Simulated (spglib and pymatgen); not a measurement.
This cell was written in a non-standard basis with a shifted origin.

```cif
data_Cs6F18Fe6
_chemical_formula_sum 'Cs6 F18 Fe6'
_space_group_name_H-M_alt 'P 1'
_space_group_IT_number 1
_cell_length_a 14.84748
_cell_length_b 16.12912
_cell_length_c 16.12912
_cell_angle_alpha 22.528
_cell_angle_beta 22.995
_cell_angle_gamma 22.995
loop_
_space_group_symop_operation_xyz
  'x, y, z'
loop_
_atom_site_label
_atom_site_type_symbol
_atom_site_fract_x
_atom_site_fract_y
_atom_site_fract_z
_atom_site_occupancy
Cs1 Cs 0.93075 0.86634 0.98486 1
Cs2 Cs 0.24003 0.86634 0.98486 1
Cs3 Cs 0.76408 0.19967 0.31819 1
Cs4 Cs 0.75205 0.53300 0.65152 1
Cs5 Cs 0.07336 0.19967 0.31819 1
Cs6 Cs 0.25205 0.53300 0.65152 1
F1 F 0.24694 0.20108 0.81748 1
F2 F 0.27414 0.05509 0.60734 1
F3 F 0.70787 0.05509 0.17361 1
F4 F 0.74906 0.69896 0.81748 1
F5 F 0.75716 0.36704 0.98344 1
F6 F 0.41502 0.36704 0.98344 1
F7 F 0.91290 0.36704 0.48556 1
F8 F 0.72996 0.01091 0.69570 1
F9 F 0.72996 0.57718 0.12943 1
F10 F 0.25504 0.36704 0.48556 1
F11 F 0.09120 0.69896 0.81748 1
F12 F 0.27414 0.48882 0.17361 1
F13 F 0.58908 0.69896 0.31960 1
F14 F 0.29623 0.01091 0.12943 1
F15 F 0.24694 0.69896 0.31960 1
F16 F 0.58908 0.20108 0.81748 1
F17 F 0.41502 0.86492 0.48556 1
F18 F 0.75716 0.86492 0.48556 1
Fe1 Fe 0.00205 0.53300 0.65152 1
Fe2 Fe 0.48835 0.86634 0.98486 1
Fe3 Fe 0.68243 0.86634 0.98486 1
Fe4 Fe 0.51576 0.19967 0.31819 1
Fe5 Fe 0.50205 0.53300 0.65152 1
Fe6 Fe 0.32168 0.19967 0.31819 1
```

### Question
Reduce this cell to its standard setting and name the space group.

### Answer
Hexagonal, point group 6/mmm, Pearson symbol hP30; the primitive cell holds 30 atoms. Sites, in one of the equivalent choices of origin:

Space group P6₃/mmc (No. 194); a = 6.301 Å, b = 6.301 Å, c = 14.847 Å, α = 90.00°, β = 90.00°, γ = 120.00°

```
atom  site  symmetry       x       y       z
----  ----  --------  ------  ------  ------
Cs      2b      -6m2  0.0000  0.0000  0.2500
Cs      4f       3m.  0.3333  0.6667  0.0954
Fe      2a      -3m.  0.0000  0.0000  0.0000
Fe      4f       3m.  0.6667  0.3333  0.1530
F      12k       .m.  0.3319  0.1660  0.0789
F       6h       mm2  0.5221  0.0442  0.2500
```

Structure: Materials Project mp-555302, relaxed with DFT. (spglib and pymatgen; tolerance 0.01 Å.)
